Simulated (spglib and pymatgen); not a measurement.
**Mg$_{2}$Cd: one structure**

```
CELL_PARAMETERS angstrom
      1.61971    -7.95696     0.00000
      1.61971     7.95696     0.00000
      0.00000     0.00000     4.99367
ATOMIC_POSITIONS crystal
  Mg 0.10374 0.89626 0.25000
  Mg 0.89626 0.10374 0.75000
  Mg 0.77830 0.22170 0.25000
  Mg 0.22170 0.77830 0.75000
  Cd 0.44104 0.55896 0.25000
  Cd 0.55896 0.44104 0.75000
```

Give it as an XYZ file.


```xyz
6
Lattice="1.6197 -7.9570 0.0000 1.6197 7.9570 0.0000 0.0000 0.0000 4.9937" Properties=species:S:1:pos:R:3 pbc="T T T"
Mg     1.6197     6.3060     1.2484
Mg     1.6197    -6.3060     3.7453
Mg     1.6197    -4.4288     1.2484
Mg     1.6197     4.4288     3.7453
Cd     1.6197     0.9383     1.2484
Cd     1.6197    -0.9383     3.7453
```

Coordinates from mp-1094936 of the Materials Project (computed, not measured). Worked out with spglib and pymatgen to 0.01 Å.
